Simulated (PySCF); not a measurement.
A run for PySCF: R-B3LYP/6-31G* on C2H6AlF (SMILES C[CH2][AlH][F]), a point of a torsion scan.

```python
from pyscf import gto, scf, dft, mp
from pyscf.data.elements import chemcore

mol = gto.M(
    atom='''
    C    -0.98821517    0.63682615   -0.32207814
    C    -0.32853128   -0.56901735    0.36512411
    Al   -1.78655696   -1.61865945    1.23646621
    F    -1.61578095   -2.92106746    2.23451745
    H    -1.19961757    1.42028713    0.40323508
    H    -1.93448983    0.34926327   -0.78337734
    H    -0.34638512    1.05837561   -1.09516110
    H     0.46978947   -0.22888789    1.03612207
    H     0.18412341   -1.17857010   -0.39367831
    H    -3.25144406   -1.25114249    0.98861342
    ''',
    basis='6-31g*',
    cart=True,
    charge=0, spin=0, verbose=3, max_memory=1800)
mf = dft.RKS(mol, xc='b3lyp')
mf.conv_tol = 1e-8
mf.max_cycle = 100
mf.kernel()
if not mf.converged:
    mf = mf.newton().run(mf.mo_coeff, mf.mo_occ)
```

It printed:

```
converged SCF energy = -422.165279850042
```

The calculation finished and met its thresholds.

Cost: roughly 7 core-seconds.
